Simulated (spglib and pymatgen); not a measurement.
Space group Cm (No. 8); a = 14.915 Å, b = 4.032 Å, c = 14.572 Å, α = 90.00°, β = 109.98°, γ = 90.00°

```json
[
 {"atom": "Te", "site": "2a", "symmetry": "m", "x": "0.3858", "y": "0.0000", "z": "0.3221"},
 {"atom": "Te", "site": "2a", "symmetry": "m", "x": "0.0753", "y": "0.0000", "z": "0.5530"},
 {"atom": "Te", "site": "2a", "symmetry": "m", "x": "0.2687", "y": "0.5000", "z": "0.7887"},
 {"atom": "Te", "site": "2a", "symmetry": "m", "x": "0.0404", "y": "0.0000", "z": "0.8273"},
 {"atom": "Te", "site": "2a", "symmetry": "m", "x": "0.3541", "y": "0.0000", "z": "0.5950"},
 {"atom": "Te", "site": "2a", "symmetry": "m", "x": "0.1651", "y": "0.5000", "z": "0.3735"},
 {"atom": "Te", "site": "2a", "symmetry": "m", "x": "0.4648", "y": "0.5000", "z": "0.1079"},
 {"atom": "As", "site": "2a", "symmetry": "m", "x": "0.0031", "y": "0.5000", "z": "0.0008"},
 {"atom": "As", "site": "2a", "symmetry": "m", "x": "0.1939", "y": "0.0000", "z": "0.2597"},
 {"atom": "As", "site": "2a", "symmetry": "m", "x": "0.3774", "y": "0.5000", "z": "0.4637"},
 {"atom": "As", "site": "2a", "symmetry": "m", "x": "0.0489", "y": "0.5000", "z": "0.6781"},
 {"atom": "As", "site": "2a", "symmetry": "m", "x": "0.2310", "y": "0.0000", "z": "0.8966"},
 {"atom": "I", "site": "2a", "symmetry": "m", "x": "0.1969", "y": "0.5000", "z": "0.0760"}
]
```

Which lines does a powder of this crystal give with Fe Kα radiation (λ = 1.93735 Å)?

Simulated powder pattern, Fe Kα, λ = 1.93735 Å (kinematic, ideal powder, no thermal factors, no anomalous dispersion; the 30 strongest lines at most, above 1 %, up to 2θ = 90°):

| 2θ (°) | I/Imax (%) | hkl |
|---|---|---|
| 15.17 | 7.1 | (-2 0 1) |
| 18.47 | 7.7 | (-2 0 2) |
| 26.49 | 4.4 | (202) |
| 30.87 | 4.9 | (111) |
| 32.87 | 15 | (004) |
| 33.14 | 14 | (-4 0 3) |
| 35.86 | 51 | (401) |
| 36.04 | 5.9 | (-3 1 1) |
| 36.39 | 100 | (-1 1 3) |
| 37.00 | 11 | (310)+(-3 1 2) |
| 44.05 | 5.8 | (-3 1 4) |
| 47.02 | 12 | (-2 0 6) |
| 47.73 | 29 | (-5 1 2) |
| 48.99 | 4.3 | (600) |
| 49.56 | 8.3 | (-3 1 5) |
| 52.67 | 3.4 | (-6 0 5) |
| 56.06 | 30 | (314) |
| 57.05 | 3.4 | (-4 0 7) |
| 57.43 | 17 | (020) |
| 60.92 | 5.3 | (-5 1 6) |
| 62.17 | 8.3 | (-7 1 3) |
| 62.90 | 3.5 | (513)+(-8 0 2) |
| 63.67 | 6.9 | (-7 1 4) |
| 64.44 | 8.2 | (-1 1 7) |
| 67.78 | 4.1 | (024) |
| 67.79 | 5.6 | (207) |
| 67.94 | 3.9 | (-4 2 3) |
| 69.56 | 4.2 | (-8 0 6) |
| 69.59 | 16 | (421) |
| 77.29 | 6.0 | (-2 2 6) |

Structure: Materials Project mp-541032, relaxed with DFT. Worked out with spglib and pymatgen to 0.01 Å.
